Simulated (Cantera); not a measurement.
A closed system holds: 1 mol Si, 2.7 mol HBr, 15 mol N2, held at 0.0133 bar.

Cantera equilibrium calculation (NASA polynomials, part measured and part estimated; ideal gas, pure solids and liquids). Candidate condensed phases: Br2, Si, Si3N4; 28 gas species. N2 is the only nitrogen source here; it is nearly inert below about 1500 K, so the nitride shown seldom forms there in practice. The tables' values for SiBr3, SiBr are old estimates; treat these amounts as uncertain. Equilibrium is a limit: real reactors are often held back by kinetics, nucleation or transport.

x: gas mole fraction; n: condensed amount in mol.

| T (K) | x N2 | x HBr | x H2 | x SiBr2 | x Br | n Si3N4(s) |
|---|---|---|---|---|---|---|
| 1023 | 0.849 | 0.129 | 0.0151 | 3.14e-6 | 5.27e-5 | 0.291 |
| 1098 | 0.848 | 0.129 | 0.0149 | 2.80e-5 | 0.000181 | 0.291 |
| 1173 | 0.848 | 0.129 | 0.0148 | 0.000185 | 0.000529 | 0.291 |
| 1248 | 0.847 | 0.129 | 0.0150 | ? | ? | 0.290 |
| 1323 | 0.846 | 0.126 | 0.0161 | 0.00364 | 0.00293 | 0.280 |
| 1398 | 0.843 | 0.119 | ? | ? | ? | ? |
| 1473 | 0.841 | 0.105 | 0.0256 | 0.0185 | 0.00800 | 0.216 |
| 1548 | 0.840 | 0.0868 | 0.0340 | 0.0273 | 0.0106 | 0.170 |

**Question.** Complete the blanks.

**Answer.** 
- 1398, x H2: 0.0193
- 1398, x SiBr2: 0.00989
- 1398, x Br: 0.00533
- 1398, n Si3N4(s): 0.256
- 1248, x SiBr2: 0.000945
- 1248, x Br: 0.00134
